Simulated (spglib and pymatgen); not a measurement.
Total pair distribution g(r) of the ideal crystal, all pairs weighted alike, broadened by a Gaussian of σ = 0.08 Å:

```json
[
 {"r (Å)": "1.7", "g(r)": "0.00"},
 {"r (Å)": "1.8", "g(r)": "0.02"},
 {"r (Å)": "1.9", "g(r)": "0.40"},
 {"r (Å)": "2.0", "g(r)": "2.31"},
 {"r (Å)": "2.1", "g(r)": "3.43"},
 {"r (Å)": "2.2", "g(r)": "1.79"},
 {"r (Å)": "2.3", "g(r)": "1.18"},
 {"r (Å)": "2.4", "g(r)": "0.72"},
 {"r (Å)": "2.5", "g(r)": "0.11"},
 {"r (Å)": "2.6", "g(r)": "0.04"},
 {"r (Å)": "2.7", "g(r)": "0.41"},
 {"r (Å)": "2.8", "g(r)": "1.12"},
 {"r (Å)": "2.9", "g(r)": "1.14"},
 {"r (Å)": "3.0", "g(r)": "1.69"},
 {"r (Å)": "3.1", "g(r)": "1.73"},
 {"r (Å)": "3.2", "g(r)": "1.44"},
 {"r (Å)": "3.3", "g(r)": "1.04"},
 {"r (Å)": "3.4", "g(r)": "0.55"},
 {"r (Å)": "3.5", "g(r)": "1.01"},
 {"r (Å)": "3.6", "g(r)": "1.46"},
 {"r (Å)": "3.7", "g(r)": "1.12"},
 {"r (Å)": "3.8", "g(r)": "0.94"},
 {"r (Å)": "3.9", "g(r)": "0.69"},
 {"r (Å)": "4.0", "g(r)": "0.87"},
 {"r (Å)": "4.1", "g(r)": "1.04"},
 {"r (Å)": "4.2", "g(r)": "0.94"},
 {"r (Å)": "4.3", "g(r)": "0.95"},
 {"r (Å)": "4.4", "g(r)": "0.78"},
 {"r (Å)": "4.5", "g(r)": "0.54"},
 {"r (Å)": "4.6", "g(r)": "0.72"},
 {"r (Å)": "4.7", "g(r)": "0.87"},
 {"r (Å)": "4.8", "g(r)": "0.71"},
 {"r (Å)": "4.9", "g(r)": "1.06"},
 {"r (Å)": "5.0", "g(r)": "1.34"},
 {"r (Å)": "5.1", "g(r)": "1.27"},
 {"r (Å)": "5.2", "g(r)": "0.95"},
 {"r (Å)": "5.3", "g(r)": "1.13"},
 {"r (Å)": "5.4", "g(r)": "1.51"},
 {"r (Å)": "5.5", "g(r)": "1.05"},
 {"r (Å)": "5.6", "g(r)": "1.37"},
 {"r (Å)": "5.7", "g(r)": "1.66"},
 {"r (Å)": "5.8", "g(r)": "0.94"},
 {"r (Å)": "5.9", "g(r)": "0.70"},
 {"r (Å)": "6.0", "g(r)": "0.76"}
]
```

Task: Pick the candidate that matches the pair distribution.
A. ZnH2O2, P2₁2₁2₁ (No. 19), a = 4.7945 Å, b = 5.0422 Å, c = 8.5447 Å, α = β = γ = 90.00°
B. Sr2SnO4, Pccn (No. 56), a = 5.7351 Å, b = 5.8030 Å, c = 12.5527 Å, α = β = γ = 90.00°
C. ZnSnO3, R-3, hexagonal axes (No. 148), a = b = 5.3790 Å, c = 14.2947 Å, α = β = 90.00°, γ = 120.00°
D. TiZn2O4, P4₁22 (No. 91), a = b = 6.0760 Å, c = 8.5156 Å, α = β = γ = 90.00°

Result: C, ZnSnO3, R-3, hexagonal axes (No. 148), a = b = 5.3790 Å, c = 14.2947 Å, α = β = 90.00°, γ = 120.00°

Other candidates: Sr2SnO4, DFT-relaxed, Materials Project mp-1194203; TiZn2O4, DFT-relaxed, Materials Project mp-542737; ZnH2O2, DFT-relaxed, Materials Project mp-625830.

Structure: Materials Project mp-14628, relaxed with DFT. (spglib and pymatgen; tolerance 0.01 Å.)
